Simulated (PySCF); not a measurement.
Ligand exchange on a metal centre used in film growth or etching (Zr OH-H). All species are isolated molecules in the gas phase. One relaxed conformer stands for each flexible species; it need not be the lowest.

The numbers are results of PBE-D3(BJ)/def2-TZVP // PBE-D3(BJ)/def2-SVP (PySCF 2.14.0), not measurements. 

```
species                                 HOMO–LUMO gap (eV)  HOMO (eV)  charge on the central atom (Mulliken) (e)
--------------------------------------  ------------------  ---------  -----------------------------------------
0 of 4 OH replaced by H ([Zr(OH)4])                      ?          ?                                       1.62
1 of 4 OH replaced by H ([Zr(OH)3(H)])                5.15      -6.23                                       1.32
3 of 4 OH replaced by H                               3.97          ?                                       0.85
4 of 4 OH replaced by H ([Zr(H)4])                    3.69      -7.20                                       0.67
```

### Question
Fill in the missing entries.

### Answer

- 0 of 4 OH replaced by H ([Zr(OH)4]), HOMO–LUMO gap (eV): 6.13
- 0 of 4 OH replaced by H ([Zr(OH)4]), HOMO (eV): -6.77
- 3 of 4 OH replaced by H, HOMO (eV): -6.70
